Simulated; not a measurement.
Ge, cell Ge64, held well above this temperature first [in the run: it was liquid; mean temperature 1236 K (target 1310 K); density 5.13 g/cm³, volume +4 % from the start crystal's; one k-point, which a denser mesh shifts by 0.1 GPa in pressure and 0.10 eV/Å in forces].  Bonds are counted up to Ge-Ge 3.62 Å.

**Question.** What distribution of Ge-Ge-Ge angles does PBE run with an electronic-structure code give?

**Answer.** mean 98°, standard deviation 33°.
(angle (°), p (1/°)): (1.5, 0.0000); (4.5, 0.0000); (7.5, 0.0000); (10.5, 0.0000); (13.5, 0.0000); (16.5, 0.0000); (19.5, 0.0000); (22.5, 0.0000); (25.5, 0.0000); (28.5, 0.0000); (31.5, 0.0000); (34.5, 0.0000); (37.5, 0.0000); (40.5, 0.0007); (43.5, 0.0033); (46.5, 0.0067); (49.5, 0.0098); (52.5, 0.0114); (55.5, 0.0114); (58.5, 0.0109); (61.5, 0.0102); (64.5, 0.0097); (67.5, 0.0092); (70.5, 0.0090); (73.5, 0.0091); (76.5, 0.0092); (79.5, 0.0093); (82.5, 0.0093); (85.5, 0.0096); (88.5, 0.0097); (91.5, 0.0099); (94.5, 0.0097); (97.5, 0.0096); (100.5, 0.0097); (103.5, 0.0095); (106.5, 0.0098); (109.5, 0.0091); (112.5, 0.0089); (115.5, 0.0088); (118.5, 0.0083); (121.5, 0.0081); (124.5, 0.0078); (127.5, 0.0075); (130.5, 0.0073); (133.5, 0.0068); (136.5, 0.0067); (139.5, 0.0062); (142.5, 0.0058); (145.5, 0.0053); (148.5, 0.0050); (151.5, 0.0047); (154.5, 0.0042); (157.5, 0.0037); (160.5, 0.0032); (163.5, 0.0027); (166.5, 0.0023); (169.5, 0.0018); (172.5, 0.0012); (175.5, 0.0008); (178.5, 0.0003)
